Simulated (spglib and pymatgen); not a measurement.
## HfVGe: one structure

This cell was written in a non-standard basis with a shifted origin.

```xyz
6
Lattice="0.0000 3.6777 -14.2938 0.0000 0.0000 14.2938 1.8389 -1.8389 7.1469" Properties=species:S:1:pos:R:3 pbc="T T T"
Ge     0.0578     1.1542     2.5727
Ge     0.0578     1.1542     6.2505
Hf     0.0578     1.1542    -0.2052
Hf     0.0578     1.1542     9.0283
V      0.0578     2.9930    -9.8822
V      0.0578     2.9930    -2.7353
```

Problem. What is the symmetry of this crystal? Give space group, standard cell and sites.

Solution. Tetragonal, point group 4/mmm, Pearson symbol tI12; the primitive cell holds 6 atoms. Sites, in one of the equivalent choices of origin:

Space group I4/mmm (No. 139); a = 3.678 Å, b = 3.678 Å, c = 14.294 Å, α = 90.00°, β = 90.00°, γ = 90.00°

```csv
atom,site,symmetry,x,y,z
Hf,4e,4mm,0.0000,0.0000,0.3230
V,4c,mmm.,0.0000,0.5000,0.0000
Ge,4e,4mm,0.0000,0.0000,0.1286
```

Coordinates from mp-10312 of the Materials Project (computed, not measured). Worked out with spglib and pymatgen to 0.01 Å.
